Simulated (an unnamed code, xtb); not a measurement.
One start relaxed at several levels (xtb for GFN2-xTB, else the unnamed code in def2-TZVP; the unnamed code runs restricted): Be2(CH3)4, start arrangement: two intended bridges, planar ring.

```xyz
18

Be    -0.3986    -0.8450    -0.8895
Be     0.3986     0.8450     0.8895
C     -0.9302    -1.9717    -2.0754
H     -1.0968    -1.4541    -3.0201
H     -0.1705    -2.7412    -2.2124
H     -1.8604    -2.4346    -1.7463
C      0.9302     1.9717     2.0754
H      1.0968     1.4541     3.0201
H      1.8604     2.4346     1.7463
H      0.1705     2.7412     2.2124
C     -0.0705     0.9833    -0.9026
H      0.2278     1.9241    -0.4398
H      0.5965     0.7612    -1.7355
H     -1.0934     1.0678    -1.2694
C      0.0705    -0.9833     0.9026
H     -0.2278    -1.9241     0.4398
H      1.0934    -1.0678     1.2694
H     -0.5965    -0.7612     1.7355
```
Charge 0, spin multiplicity 1.

The start has about C2h symmetry, which a relaxation tends to keep; saddle points are then followed down their imaginary modes, and whether a run stops on one can hang on numerical noise. Bonds are judged by distance (1.2 times the sum of covalent radii, 1.32 for bridging hydrogen, 1.5 where pieces are held stiffly; atoms across a flat four-ring of two O, N, S or halogen bridges, and doubly bridged s-block atoms, are not joined).

```
level             first stationary point  lowering from it (kcal/mol)                                                                                                              final structure  point group  Be–C bonds (Å)   C–H bonds (Å)  lowest mode (cm⁻¹)  rough cost (core-s, shared machine)
----------  ----------------------------  ---------------------------  ---------------------------------------------------------------------------------------------------------------------------  -----------  --------------  --------------  ------------------  -----------------------------------
GFN2-xTB    first-order saddle, 64i cm⁻¹                          2.4  network as at the start; three-dimensional, 18 bonds (2 Be with 3 neighbours, 2 C with 4 neighbours, 2 C with 5 neighbours)          C2v  1.762 to 1.920  1.086 to 1.095                  33                                    -
PBE-D3(BJ)  first-order saddle, 85i cm⁻¹                          1.8  network as at the start; three-dimensional, 18 bonds (2 Be with 3 neighbours, 2 C with 4 neighbours, 2 C with 5 neighbours)          C2v  1.708 to 1.844  1.098 to 1.108                  62                                  600
```
